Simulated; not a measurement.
# Ta2NCl2 MXene bilayer (AB) in a perpendicular field, part 2 of 3

What dipole does a perpendicular field induce in the Ta2NCl2 MXene bilayer (AB)? A positive field points along +c.

Plane-wave DFT, PBE-D3(BJ), built-in PAW.

So far. Step 2 (Relaxing the slab): The lattice constant a goes from 3.155 to 3.043 Å.

### 3. Atoms held, field 0, start network

A sawtooth potential applies the field, turning back in the middle of the vacuum. With the dipole correction the typed value is the field outside the slab. The induced dipole is small, so the SCF threshold is tight.

The cell differs from the one that the last finished run ended in (c 61.418 → 34.191 Å).

Contents of input.yaml:

```yaml
crystal:
  lattice:
    - [3.0434398841, 0.0, 0.0]
    - [-1.5217199421, 2.6356962545, 0.0]
    - [0.0, 0.0, 34.1909178865]
  atoms:
    - { symbol: Cl, position: [0.3333333333, 0.6666666667, 0.2632277972] }
    - { symbol: Ta, position: [0.6666666667, 0.3333333333, 0.3172752447] }
    - { symbol: "N", position: [0.0, 0.0, 0.3569890128] }
    - { symbol: Ta, position: [0.3333333333, 0.6666666667, 0.3966564461] }
    - { symbol: Cl, position: [0.6666666667, 0.3333333333, 0.4505590202] }
    - { symbol: Cl, position: [0.6666666667, 0.3333333333, 0.5494409798] }
    - { symbol: Ta, position: [0.0, 0.0, 0.6033435539] }
    - { symbol: "N", position: [0.3333333333, 0.6666666667, 0.6430109872] }
    - { symbol: Ta, position: [0.6666666667, 0.3333333333, 0.6827247553] }
    - { symbol: Cl, position: [0.0, 0.0, 0.7367722028] }
kpoints:
  mp_grid: { grid: [18, 18, 1] }
  band_path:
    path: [[0, 0, 0], [0.5, 0, 0], [0.33333333, 0.33333333, 0], [0, 0, 0]]
    npoints: 16
hamiltonian:
  xc: pbe
  dispersion: d3bj
scf:
  occupations: { method: fermi_dirac, width: 0.05 }
  convergence: { dr2_threshold: 1.0e-10 }
efield:
  axis: 3
  dipole_correction: true
  ramp_position: 0.97
  ramp_width: 0.06
  amplitude: 0
output:
  dos: { projected: true, e_range: [-6, 5] }
  bader: true
  write_potential: true
  write_density: true
  volumetric_format: npy
  elf: true
```

The run is started by

```
> dft run input.yaml --threads 4 --pin off --max-ram 12288MiB --backend cpu --events-out ev --progress --plain --runs-dir out
```

Numbers of over 12 decimals in the logs are rounded to 6 here.

The log of the run:

```text
[...]
Crystal: 10 atoms, lattice volume = 274.265 Å³
Basis set: ecut = 420 eV, 5299 PW (Γ)
Bands: 55, of which v1, the nominal top of the filled ones, is band 45 counted from 1 (44 counted from 0)
Symmetry: 6 space group operations
k-points: 37 of 324 (time reversal used)
[...]
SCF iter   1: F=—  HF=-44826.097048 eV  |F-HF|=—  |Δ(HF+E_count)|=         —  Δρ=7.71e-3  dr2=7.61e-1  ethr=1.77e-3  p=0.000 e·Å  D=1.24e-13 V/Å  ΔV_dip=-0.00 eV  dr2_dipole=1.96e-5  V_vac-E_F(+/−)=4.52/4.52 eV  ⟨swp⟩=8.1  Hψ=9797  notcnv=0  defer=11
efield: sawtooth ramp at fractional position 0.9700 (set: `efield.ramp_position`, or a place that a band, a saddle search or an elastic batch's reference lends), width 0.0600; the density the first Hamiltonian is built on has a dipole p = 0.000 e·Å; the dipole correction subtracts the counter field D = 1.24e-13 V/Å, which shifts the + side's vacuum level by -0.00 eV against the − side's; the planar-averaged density in the ramp window peaks in size at 2.5e-5 e/Å³
[...]
SCF iter   2: F=—  HF=-44826.126600 eV  |F-HF|=—  |Δ(HF+E_count)|=   2.96e-2  Δρ=8.13e-3  dr2=9.23e-1  ethr=8.45e-4  p=0.000 e·Å  D=1.27e-4 V/Å  ΔV_dip=-0.00 eV  dr2_dipole=4.82e-5  V_vac-E_F(+/−)=3.05/3.06 eV  ⟨swp⟩=3.9  Hψ=3887  notcnv=0  defer=61
[...]
SCF iter  10: F=-44825.992833 eV  HF=-44825.992833 eV  |F-HF|=8.73e-11  |Δ(HF+E_count)|=  4.51e-10  Δρ=1.61e-7  dr2=6.39e-11  ethr=1.00e-12  p=0.000 e·Å  D=1.15e-8 V/Å  ΔV_dip=-0.00 eV  dr2_dipole=1.81e-14  V_vac-E_F(+/−)=3.67/3.67 eV  ⟨swp⟩=11.5  Hψ=8323  notcnv=0
SCF 1 converged in 10 iterations: F = -44825.992833 eV  dr2 = 6.39e-11
[...]
NSCF: frozen V_eff on 49 k-points
efield: sawtooth ramp at fractional position 0.9700 (kept from the solve that this one continues, or follows in the run), width 0.0600; the density the first Hamiltonian is built on has a dipole p = 0.000 e·Å; the dipole correction subtracts the counter field D = 1.15e-8 V/Å, which shifts the + side's vacuum level by -0.00 eV against the − side's; the planar-averaged density in the ramp window peaks in size at 6.8e-6 e/Å³
WARN: The output density's exchange-correlation potential varies sharply where the density is thin. Do not read a vacuum level from v_tot or v_xc, or from such a field of the output density. On a cell that repeats whose density bears no net charge and no dipole along the vacuum's axis use v_es (v_loc + v_h of the components); under efield.dipole_correction with no amplitude use v_es + v_field, which holds any externa [...]
SCF converged after 10 iterations
Free energy (F): -44825.992833 eV
[...]
Internal energy: -44825.970566 eV  (E = F + TS)
E sigma→0 (E₀):  -44825.981700 eV
Entropy (-TS):   -0.022267 eV (-2.227 meV/atom)
Fermi energy:    6.605658 eV
Dipole field:    D = -0.000000 V/Å  (p = -0.000000 e·Å, saw-weighted, corrected)
Work function:   Φ+ = 3.6708 eV   Φ− = 3.6708 eV
Levels:          The Fermi level and band energies are counted from a zero that moves with the ramp; work functions are not
[...]
--- Band table (eV; the first three rows and the last of 37) ---
  k-point 0: bands = [... 41 lower, 3.8271, 5.9161, 5.9161, 5.9207, 5.9207, 6.5067, 6.5596, 7.4477, ... 6 higher]
  k-point 1: bands = [... 41 lower, 3.9190, 5.7071, 5.7271, 5.9982, 6.0029, 6.6286, 6.6818, 7.3265, ... 6 higher]
  k-point 2: bands = [... 41 lower, 4.0896, 5.3037, 5.3529, 6.2388, 6.2437, 6.7350, 6.8136, 7.0612, ... 6 higher]
  k-point 36: bands = [... 41 lower, 5.8526, 6.5661, 6.6499, 6.6499, 6.7417, 6.7811, 6.7811, 8.7491, ... 6 higher]
--- Bader charges: 10 sites ---
  site symbol  charge [e]  shift [e]
     0     Cl     -0.6445     0.0024
     1     Ta      1.5181     0.0033
     2      N     -1.7484     0.0018
     3     Ta      1.5207     0.0033
     4     Cl     -0.6459     0.0024
     5     Cl     -0.6459     0.0024
     6     Ta      1.5207     0.0033
     7      N     -1.7484     0.0018
     8     Ta      1.5181     0.0033
     9     Cl     -0.6445     0.0024
  estimated error of the sums over rays = 6.8e-4 e
```

It took 40 s on 4 threads of AMD EPYC 7R13 (Zen 3), shared host; peak memory 1.1 GiB.

Numbers from this step:

```yaml
energy_at_zero_smearing: -44825.9817 eV
work_function_upper_face: 3.671 eV
dipole_along_the_normal: -2.17e-7 e·Å
```

Running mean over a fixed 2.7 Å (it still follows the layers) of the planar mean; the ramp of the sawtooth is left out. Electron's electrostatic potential energy less the Fermi level against z:

```csv
z (Å),electron's electrostatic potential energy less the Fermi level (eV)
4,3.67
5,3.67
6,3.64
7,2.97
8,-1.82
9,-6.04
10,-12.4
11,-12.3
12,-12.8
13,-12.8
14,-12.3
15,-9.09
16,-3.56
17,-0.0298
18,-2.92
19,-7.59
20,-12.5
21,-12.7
22,-12.8
23,-12.6
24,-12.5
25,-7.35
26,-2.68
27,2.37
28,3.62
29,3.67
30,3.67
```

The density of states has structure finer than the step of the table below, so its rows give means over 0.2 eV, whole bins alone (the curve runs from -6 to 1 eV). Peaks (eV: height): -5.83: 15.7, -5.64: 15.6, -1.48: 3.89, -0.90: 6.32, -0.29: 6.62, 0.20: 7.35, 0.45: 11.1.

Density of states against energy, zero at the Fermi level; means over each step:

```csv
energy (eV),density of states (states/eV a cell)
-5.8,14.0
-5.6,14.1
-5.4,5.68
-5.2,4.00
-5.0,4.40
-4.8,5.02
-4.6,4.34
-4.4,4.39
-4.2,3.88
-4.0,3.58
-3.8,2.43
-3.6,2.08
-3.4,2.00
-3.2,1.55
-3.0,1.56
-2.8,2.11
-2.6,2.96
-2.4,2.70
-2.2,2.05
-2.0,0.893
-1.8,1.13
-1.6,2.31
-1.4,2.54
-1.2,2.67
-1.0,4.35
-0.8,4.90
-0.6,3.38
-0.4,4.98
-0.2,4.98
0.0,2.40
0.2,5.26
0.4,7.36
0.6,5.51
0.8,3.96
```

Projected DOS per atom over height of the atomic layer and energy from the Fermi level. Layers: Cl Ta N Ta Cl Cl Ta N Ta Cl from below.

Ten even steps from '_' (0.04 states/eV) to '@' (2.16 states/eV), each cell a mean:
```
__--__--____--__--__
__**__**____**__**__
__==__==____==__==__
__--__--____--__--__
__--__--____--__--__
__--..--____--..--__
__--__--____--__--__
__::__::____::__::__
__..__..____..__..__
____________________
__::__::____::__::__
__::__::____::__::__
__..__..____..__..__
____________________
..________________..
::______::::______::
--______----______--
--______----______--
==______====______==
--______----______--
==::%%::++++::%%::==
##--@@--####--@@--##
```
Columns: height of the atomic layer (Å) from 9 to 25.2 (not evenly spaced); rows upwards: energy from the Fermi level (eV) from -5.96 to 0.97.

Electronic bands along the path, in eV, zero at the Fermi level:

| point | band 41 | band 42 | band 43 | band 44 | band 45 | band 46 | band 47 | band 48 |
| --- | --- | --- | --- | --- | --- | --- | --- | --- |
| Γ | -2.96 | -2.78 | -0.69 | -0.69 | -0.69 | -0.69 | -0.10 | -0.05 |
| halfway | -3.04 | -2.99 | -1.09 | -0.96 | -0.24 | -0.19 | 0.34 | 0.51 |
| M | -4.17 | -4.14 | -1.17 | -1.17 | 1.73 | 1.97 | 2.31 | 2.34 |
| halfway | -2.66 | -2.63 | -0.55 | -0.53 | 1.00 | 1.01 | 1.52 | 1.54 |
| K | -0.75 | -0.75 | -0.04 | 0.04 | 0.04 | 0.14 | 0.18 | 0.18 |
| halfway | -2.14 | -2.04 | -1.65 | -1.60 | -0.51 | -0.40 | 0.43 | 0.45 |
| Γ | -2.96 | -2.78 | -0.69 | -0.69 | -0.69 | -0.69 | -0.10 | -0.05 |

Electrostatic potential energy in the ca plane at fractional y = 0.667, with atoms of Cl and Ta and N within 0.2 Å of it. With pseudopotentials it is smooth inside the atoms' cores, unlike the true potential.

Ten even steps from '0' (-46 eV) to '9' (10 eV), each cell a mean:
```
99999999999999999886557888888888878999999878
99999999999999999886557888888888778999999877
99999999999999888887678888766788889999999888
99999999999998523788888987411368999999999999
99999999999996100489999986200047999999999999
99999999999996100389999986100047999999999999
99999999999997412688889987410268999999999999
99999999999999877887778888755688889999999988
```
Columns run along c (16.0 Å, from fractional 0.10 to 0.57 of the cell; values clipped at the 3rd and 97th percentile), rows up along a (3.0 Å). Atoms in or near the plane, at fractional coordinates: Cl at (0.26, 0.33), Ta at (0.40, 0.33).

ELF in the ca plane at fractional y = 0.667, with atoms of Cl and Ta and N within 0.2 Å of it. It is the smooth field of the valence electrons, not physical close to the nuclei.

Ten even steps from '0' (0.00) to '9' (0.88), each cell a mean:
```
00000000000001233213432576322236898730047999
00000000000001122113532576323236899730047999
00000000000146888522322453233225787520025777
00000000001479999852332221477622343200002333
00000000002689956863442113753751110000000000
00000000002699856863442113742761100000000000
00000000001489999852332222577631332100001222
00000000000247898621222453234214777520025777
```
Columns run along c (16.0 Å, from fractional 0.10 to 0.57 of the cell), rows up along a (3.0 Å). Atoms in or near the plane, at fractional coordinates: Cl at (0.26, 0.33), Ta at (0.40, 0.33).

Valence density in the ca plane at fractional y = 0.667, with atoms of Cl and Ta and N within 0.2 Å of it. It is the smooth field of the valence electrons, not physical close to the nuclei.

Ten steps, logarithmic in the rise over the least value, from '0' (0.0 e/Å³) to '9' (4.3 e/Å³), each cell a mean:
```
00000000000012333345665555444445665321124566
00000000000012233346765555444445665421124566
00000000000023555545554454566544554310123455
00000000000135777654444345799854433210012333
00000000000146767754433336899974322100001222
00000000000146767754433336999974322100001122
00000000000135777654443345799864332210012233
00000000000023566544554444566544554310013455
```
Columns run along c (16.0 Å, from fractional 0.10 to 0.57 of the cell), rows up along a (3.0 Å). Atoms in or near the plane, at fractional coordinates: Cl at (0.26, 0.33), Ta at (0.40, 0.33).

The work function of the upper face is 3.67 eV.

### 4. Single point, field 0.1 V/Å

Changes to input.yaml since step 3:

```diff
@@ -30,8 +30,6 @@
   dipole_correction: true
-  ramp_position: 0.97
-  ramp_width: 0.06
-  amplitude: 0
+  ramp_position: 0.9626
+  ramp_width: 0.0749
+  amplitude: 0.1
 output:
-  dos: { projected: true, e_range: [-6, 5] }
-  bader: true
   write_potential: true
@@ -39,2 +37 @@
   volumetric_format: npy
-  elf: true
```

The log of the run:

```text
[...]
Crystal: 10 atoms, lattice volume = 274.265 Å³
Basis set: ecut = 420 eV, 5299 PW (Γ)
Bands: 55, of which v1, the nominal top of the filled ones, is band 45 counted from 1 (44 counted from 0)
Symmetry: 6 space group operations
k-points: 37 of 324 (time reversal used)
[...]
k-point 0: bands = [... 41 lower, 3.8268, 5.9145, 5.9145, 5.9213, 5.9213, 6.5060, 6.5593, 7.4451, ... 6 higher]
  k-point 1: bands = [... 41 lower, 3.9186, 5.7062, 5.7271, 5.9966, 6.0035, 6.6279, 6.6816, 7.3251, ... 6 higher]
  k-point 2: bands = [... 41 lower, 4.0893, 5.3030, 5.3527, 6.2373, 6.2442, 6.7343, 6.8133, 7.0602, ... 6 higher]
  k-point 36: bands = [... 41 lower, 5.8565, 6.5656, 6.6449, 6.6540, 6.7412, 6.7752, 6.7861, 8.7474, ... 6 higher]
[key lines of the parts left out:]
SCF converged after 12 iterations
Free energy (F): -44825.996813 eV
Fermi energy:    6.605164 eV
Dipole field:    D = 0.052511 V/Å  (p = 0.079591 e·Å, saw-weighted, corrected)
```

Elapsed: 28 s, on 4 threads; peak memory 1 GiB.

The dipole is 0.0796 e·Å.

### 5. Single point, field -0.1 V/Å

Changes to input.yaml since step 4:

```diff
@@ -32,3 +32,3 @@
   ramp_width: 0.0749
-  amplitude: 0.1
+  amplitude: -0.1
 output:
```

The log of the run:

```text
[...]
Crystal: 10 atoms, lattice volume = 274.265 Å³
Basis set: ecut = 420 eV, 5299 PW (Γ)
Bands: 55, of which v1, the nominal top of the filled ones, is band 45 counted from 1 (44 counted from 0)
Symmetry: 6 space group operations
k-points: 37 of 324 (time reversal used)
[...]
k-point 0: bands = [... 41 lower, 3.8270, 5.9147, 5.9147, 5.9215, 5.9215, 6.5061, 6.5595, 7.4452, ... 6 higher]
  k-point 1: bands = [... 41 lower, 3.9188, 5.7064, 5.7272, 5.9968, 6.0037, 6.6280, 6.6817, 7.3253, ... 6 higher]
  k-point 2: bands = [... 41 lower, 4.0894, 5.3032, 5.3529, 6.2375, 6.2444, 6.7345, 6.8135, 7.0603, ... 6 higher]
  k-point 36: bands = [... 41 lower, 5.8567, 6.5658, 6.6451, 6.6541, 6.7414, 6.7753, 6.7862, 8.7476, ... 6 higher]
[key lines of the parts left out:]
SCF converged after 12 iterations
Free energy (F): -44825.996813 eV
Fermi energy:    6.605326 eV
Dipole field:    D = -0.052512 V/Å  (p = -0.079592 e·Å, saw-weighted, corrected)
```

Wall time 27 s (4 threads); peak memory 1 GiB; 1.8 min of CPU time.

The dipole is -0.0796 e·Å.

### 6. Single point, field 0.5 V/Å

Changes to input.yaml since step 5:

```diff
@@ -30,5 +30,5 @@
   dipole_correction: true
-  ramp_position: 0.9626
-  ramp_width: 0.0749
-  amplitude: -0.1
+  ramp_position: 0.9148
+  ramp_width: 0.1704
+  amplitude: 0.5
 output:
```

The log of the run:

```text
[...]
Crystal: 10 atoms, lattice volume = 274.265 Å³
Basis set: ecut = 420 eV, 5299 PW (Γ)
Bands: 55, of which v1, the nominal top of the filled ones, is band 45 counted from 1 (44 counted from 0)
Symmetry: 6 space group operations
k-points: 37 of 324 (time reversal used)
[...]
k-point 0: bands = [... 41 lower, 3.8206, 5.8958, 5.8958, 5.9212, 5.9212, 6.4913, 6.5541, 7.4261, ... 6 higher]
  k-point 1: bands = [... 41 lower, 3.9127, 5.6897, 5.7247, 5.9780, 6.0033, 6.6129, 6.6765, 7.3061, ... 6 higher]
  k-point 2: bands = [... 41 lower, 4.0831, 5.2886, 5.3481, 6.2190, 6.2436, 6.7188, 6.8081, 7.0422, ... 6 higher]
  k-point 36: bands = [... 41 lower, 5.8646, 6.5556, 6.6178, 6.6625, 6.7320, 6.7446, 6.7986, 8.7236, ... 6 higher]
[key lines of the parts left out:]
SCF converged after 12 iterations
Free energy (F): -44826.092365 eV
Fermi energy:    6.594812 eV
Dipole field:    D = 0.262806 V/Å  (p = 0.398331 e·Å, saw-weighted, corrected)
```

Run time: 29 s. Hardware: 4 threads; peak memory 1 GiB.

The dipole is 0.398 e·Å.

### 7. Atoms held, field -0.3 V/Å

Changes to input.yaml since step 6:

```diff
@@ -30,6 +30,8 @@
   dipole_correction: true
-  ramp_position: 0.9148
-  ramp_width: 0.1704
-  amplitude: 0.5
+  ramp_position: 0.9605
+  ramp_width: 0.0791
+  amplitude: -0.3
 output:
+  dos: { projected: true, e_range: [-6, 5] }
+  bader: true
   write_potential: true
@@ -37 +39,2 @@
   volumetric_format: npy
+  elf: true
```

The log of the run:

```text
[...]
Crystal: 10 atoms, lattice volume = 274.265 Å³
Basis set: ecut = 420 eV, 5299 PW (Γ)
Bands: 55, of which v1, the nominal top of the filled ones, is band 45 counted from 1 (44 counted from 0)
Symmetry: 6 space group operations
k-points: 37 of 324 (time reversal used)
[...]
--- Bader charges: 10 sites ---
  site symbol  charge [e]  shift [e]
     0     Cl     -0.6347     0.0024
     1     Ta      1.5222     0.0033
     2      N     -1.7491     0.0018
     3     Ta      1.5207     0.0033
     4     Cl     -0.6461     0.0024
     5     Cl     -0.6457     0.0024
     6     Ta      1.5208     0.0033
     7      N     -1.7477     0.0018
     8     Ta      1.5140     0.0033
     9     Cl     -0.6544     0.0024
  estimated error of the sums over rays = 6.7e-4 e
[key lines of the parts left out:]
SCF converged after 12 iterations
Free energy (F): -44826.028654 eV
Fermi energy:    6.602123 eV
Dipole field:    D = -0.157581 V/Å  (p = -0.238844 e·Å, saw-weighted, corrected)
```

The job ended after 46 s (4 threads; peak memory 1.1 GiB; 3 min of CPU time).

The dipole is -0.239 e·Å.

### 8. Response, atoms held

This step: plane-wave DFT, PBE-D3(BJ), built-in PAW; response to a field along the normal, atoms held.

The dipoles give the slope, and the difference of two potentials shows where the field is screened.

Numbers from this step:

| Item | Value |
| --- | --- |
| equivalent conductor thickness p/(ε₀AE) | 17.95 Å |
| distance between the outer atoms | 16.19 Å |

The dipole of the cell by applied field:

| applied field (V/Å) | dipole of the cell (e·Å) |
| --- | --- |
| -0.300 | -0.239 |
| -0.100 | -0.0796 |
| 0.000 | 0 |
| 0.100 | 0.0796 |
| 0.500 | 0.398 |

Local field over the applied field, running mean. From the potentials at -0.1 and 0.1 V/Å; running mean over 2.5 Å. Table of local field over applied field by z:

| z (Å) | local field over applied field |
| --- | --- |
| 4.5 | 0.999 |
| 5.0 | 0.996 |
| 5.5 | 0.990 |
| 6.0 | 0.973 |
| 6.5 | 0.929 |
| 7.0 | 0.834 |
| 7.5 | 0.681 |
| 8.0 | 0.503 |
| 8.5 | 0.330 |
| 9.0 | 0.197 |
| 9.5 | 0.113 |
| 10.0 | 0.0686 |
| 10.5 | 0.0513 |
| 11.0 | 0.0386 |
| 11.5 | 0.0144 |
| 12.0 | -0.00566 |
| 12.5 | -0.00742 |
| 13.0 | -0.00509 |
| 13.5 | -0.00179 |
| 14.0 | -0.00131 |
| 14.5 | -5.0e-4 |
| 15.0 | 0.00226 |
| 15.5 | 0.00595 |
| 16.0 | 0.00967 |
| 16.5 | 0.0132 |
| 17.0 | 0.0149 |
| 17.5 | 0.0141 |
| 18.0 | 0.0111 |
| 18.5 | 0.00735 |
| 19.0 | 0.00366 |
| 19.5 | 3.3e-4 |
| 20.0 | -0.00120 |
| 20.5 | -0.00131 |
| 21.0 | -0.00380 |
| 21.5 | -0.00657 |
| 22.0 | -0.00781 |
| 22.5 | 0.00455 |
| 23.0 | 0.0307 |
| 23.5 | 0.0473 |
| 24.0 | 0.0598 |
| 24.5 | 0.0918 |
| 25.0 | 0.160 |
| 25.5 | 0.273 |
| 26.0 | 0.434 |
| 26.5 | 0.615 |
| 27.0 | 0.781 |
| 27.5 | 0.901 |
| 28.0 | 0.960 |
| 28.5 | 0.985 |
| 29.0 | 0.994 |
| 29.5 | 0.998 |

Electrons, planar mean, per unit field. Induced electron density against z:

| z (Å) | induced electron density (e/Å³ per V/Å) |
| --- | --- |
| 4.5 | 6.0e-6 |
| 5.0 | 1.7e-5 |
| 5.5 | 4.7e-5 |
| 6.0 | 1.3e-4 |
| 6.5 | 3.4e-4 |
| 7.0 | 8.7e-4 |
| 7.5 | 0.00210 |
| 8.0 | 0.00368 |
| 8.5 | 0.00252 |
| 9.0 | 9.7e-4 |
| 9.5 | -4.8e-4 |
| 10.0 | -8.1e-4 |
| 10.5 | 0.00120 |
| 11.0 | 6.9e-4 |
| 11.5 | -8.0e-5 |
| 12.0 | 2.4e-6 |
| 12.5 | -9.2e-5 |
| 13.0 | 7.1e-5 |
| 13.5 | 1.6e-5 |
| 14.0 | -9.4e-5 |
| 14.5 | 3.5e-6 |
| 15.0 | 8.8e-6 |
| 15.5 | -3.6e-5 |
| 16.0 | -9.1e-5 |
| 16.5 | -8.5e-5 |
| 17.0 | -1.4e-5 |
| 17.5 | 5.9e-5 |
| 18.0 | 1.0e-4 |
| 18.5 | 5.7e-5 |
| 19.0 | 1.2e-6 |
| 19.5 | -2.1e-5 |
| 20.0 | 6.8e-5 |
| 20.5 | 3.5e-5 |
| 21.0 | -5.5e-5 |
| 21.5 | -3.9e-5 |
| 22.0 | 2.7e-4 |
| 22.5 | -6.7e-5 |
| 23.0 | -8.5e-5 |
| 23.5 | -0.00140 |
| 24.0 | -3.3e-5 |
| 24.5 | 0.00107 |
| 25.0 | -4.6e-4 |
| 25.5 | -0.00170 |
| 26.0 | -0.00371 |
| 26.5 | -0.00276 |
| 27.0 | -0.00124 |
| 27.5 | -4.9e-4 |
| 28.0 | -1.9e-4 |
| 28.5 | -6.8e-5 |
| 29.0 | -2.5e-5 |
| 29.5 | -8.8e-6 |

By hand: between -0.1 and 0.1 V/Å the dipole changes by 0.1592 e·Å, a slope of 0.7959 e·Å²/V. A perfect conductor of thickness t has p = ε₀AEt, so t = 180.95 × 0.7959 / 8.022 = 17.95 Å (e/ε₀ = 180.95 V·Å, A in Å²).

The induced dipole is that of a conductor 17.95 Å thick.

(Continued in part 3 of 3.)

[Logs are printed without paths, hosts, clocks, repeated set-up lines and the standing remarks that a program may print on its own settings, such as how far it seeks lower states.]

[Hosts, paths, dates, database ids (printed as entryN), source tags and the programs' standing remarks are cut or masked in the printed files.]

[Maps of the electrostatic potential energy from the program leave out the sawtooth potential of an applied field or a dipole correction, so their vacuum need not be flat; planar profiles and work functions include it.]
